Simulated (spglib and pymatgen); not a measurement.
## ScCd in Pm-3m

Space group Pm-3m (No. 221); a = 3.5263 Å, b = 3.5263 Å, c = 3.5263 Å, α = 90.00°, β = 90.00°, γ = 90.00°

```
atom  site  symmetry       x       y       z
----  ----  --------  ------  ------  ------
Sc      1b      m-3m  0.5000  0.5000  0.5000
Cd      1a      m-3m  0.0000  0.0000  0.0000
```

All Sc atoms are moved by 0.15 Å along [100], the rest is kept.

Problem. Give the symmetry of the changed crystal and its independent sites.

Solution. Tetragonal, point group 4mm (order 8, from 48), Pearson symbol tP2. (No energy is implied.) Sites in one of the equivalent settings:

Space group P4mm (No. 99); a = 3.526 Å, b = 3.526 Å, c = 3.526 Å, α = 90.00°, β = 90.00°, γ = 90.00°

| atom | site | symmetry | x | y | z |
|---|---|---|---|---|---|
| Sc | 1b | 4mm | 0.5000 | 0.5000 | 0.5425 |
| Cd | 1a | 4mm | 0.0000 | 0.0000 | 0.0000 |

Structure: Materials Project mp-1211, relaxed with DFT. Worked out with spglib and pymatgen to 0.01 Å.
